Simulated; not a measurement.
Planning a run of the program on Bi2Te3 (Tellurobismuthite). The input:

```yaml
crystal:
  lattice:
    - [2.193, 1.2661291403, 10.1656666667]
    - [-2.193, 1.2661291403, 10.1656666667]
    - [0.0, -2.5322582807, 10.1656666667]
  atoms:
    - { symbol: Bi, position: [0.4, 0.4, 0.4] }
    - { symbol: Bi, position: [0.6, 0.6, 0.6] }
    - { symbol: Te, position: [0.0, 0.0, 0.0] }
    - { symbol: Te, position: [0.2095, 0.2095, 0.2095] }
    - { symbol: Te, position: [0.7905, 0.7905, 0.7905] }
kpoints:
  mp_grid: { grid: [4, 4, 4] }
hamiltonian:
  xc: pbe
  pseudopotentials: { kind: paw, paw: { folder: soft_1 } }
scf:
  occupations: { method: fixed }
gw:
  n_empty_bands: 275
  ecut_chi: 150
  qp_bands: [v1, c1]
  qp_kpoints: []
  bse:
    transition_bands: [v9, c5]
    qp_source: scissors
    spin: singlet
    broadening: 0.3
    e_max: 6
    de: 0.05
    n_excitons: 12
    scissors: 0.201
```

```sh
dft run input.yaml --threads 2 --pin off --max-ram 92160MiB --backend cuda --events-out ev --progress --plain --runs-dir out --devices 1 --max-vram 13GiB
```

**Question.** How long will it take on 1 × NVIDIA H100 80GB HBM3 (shared by 6 runs) with 2 threads of AMD EPYC 7R13 (Zen 3), shared host, and how much memory?

It took 42 s; on shared hardware allow 21 s to 84 s. Peak host memory was 2.4 GiB. The sizes that set the cost: 3345 plane waves a state, 13 irreducible k points, 314 bands summed, 729 plane waves in the screening, 2907 rows in the electron-hole matrix and 8 SCF cycles.

The kernel grows as the square of the matrix size, and full diagonalisation as its cube.

[Paths, hosts, dates, memory and timing lines, banners, echoed tables and standing remarks are left out of the program output.]

[Logs are printed without paths, hosts, clocks, repeated set-up lines and the standing remarks that a program may print on its own settings, such as how far it seeks lower states.]

[Runs of the session that timed out or met a known fault of the program may be left out.]

[Cells called generated may have been cut or substituted from an entry of the Crystallography Open Database or the Materials Project.]

[Hosts, paths, dates, database ids (printed as entryN), source tags and the programs' standing remarks are cut or masked in the printed files.]
